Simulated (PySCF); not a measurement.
Gas-phase reaction: SiHF2 + SiHCl3 ⇌ SiHF + SiCl3F + H

Computed with PySCF and rigid-rotor harmonic-oscillator thermochemistry at 1 bar. † marks an energy on the PBE0/def2-TZVP geometry and frequencies. MP2 freezes the core. Open shells (unrestricted): SiHF2 (multiplicity 2), H (multiplicity 2); the rest are closed-shell singlets. B3LYP is the form with VWN-RPA correlation. SiHF2, SiHF: computed as isolated molecules; such fragments, hydroxides, amides, oligomers or adducts are transient or little studied in the gas. MP2 isn't extrapolated to the basis-set limit.

MP2/def2-SVP† gives ΔH°(298 K) = 233 kJ.

Q: What do ωB97X-V/def2-TZVP†, B3LYP/def2-TZVP†, LDA/def2-TZVP† give?

A: ωB97X-V/def2-TZVP†: 251 kJ; B3LYP/def2-TZVP†: 254 kJ; LDA/def2-TZVP†: 270 kJ. For scale, ΔH°(298 K) is 233 kJ at this level, 233 kJ at ωB97M-V/def2-TZVP†, and runs from 223 to 318 kJ over the 20 levels computed.
